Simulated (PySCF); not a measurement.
Gas-phase reaction: C2F5 → CF + CF4

Method: PySCF energies plus ideal-gas RRHO corrections (1 bar). † marks an energy on the PBE0/def2-TZVP geometry and frequencies. MP2 freezes the core. Open shells (unrestricted): C2F5 (multiplicity 2), CF (multiplicity 2, electronic degeneracy 4); the rest are closed-shell singlets. Spin-orbit splitting is ignored; it lowers the true energy and changes the entropy of CF. B3LYP is the form with VWN-RPA correlation. C2F5: computed as isolated molecules; such fragments, hydroxides, amides, oligomers or adducts are transient or little studied in the gas. MP2 isn't extrapolated to the basis-set limit; its ΔH°(298 K) is 212.9 kJ in def2-SVP and 216.9 kJ in def2-TZVPP. The harmonic model lacks anharmonicity and excited electronic states, which grow with temperature; levels with a mode under 35 cm⁻¹ are left out. Internal rotation in C2F5 is treated as a harmonic vibration of one conformer, which makes the entropy rough.

ΔH° and ΔS° at 298 K: B3LYP/def2-TZVP† 209 kJ, 134 J/K; MP2/def2-SVP† 213 kJ, 134 J/K; MP2/def2-TZVPP† 217 kJ, 134 J/K; PBE0/def2-QZVP† 232 kJ, 134 J/K.

Task: With the heat capacities included, give log10 K (1 bar) at 800, 1000, 1200, 1400, 2500 K from B3LYP/def2-TZVP†, MP2/def2-SVP†, MP2/def2-TZVPP†, PBE0/def2-QZVP†.

Result: 
```
T (K)  B3LYP/def2-TZVP†  MP2/def2-SVP†  MP2/def2-TZVPP†  PBE0/def2-QZVP†
-----  ----------------  -------------  ---------------  ---------------
800                -6.7           -7.0             -7.3             -8.3
1000               -4.1           -4.3             -4.5             -5.3
1200               -2.3           -2.5             -2.6             -3.3
1400               -1.0           -1.2             -1.4             -1.9
2500                2.1            2.0              2.0              1.6
```
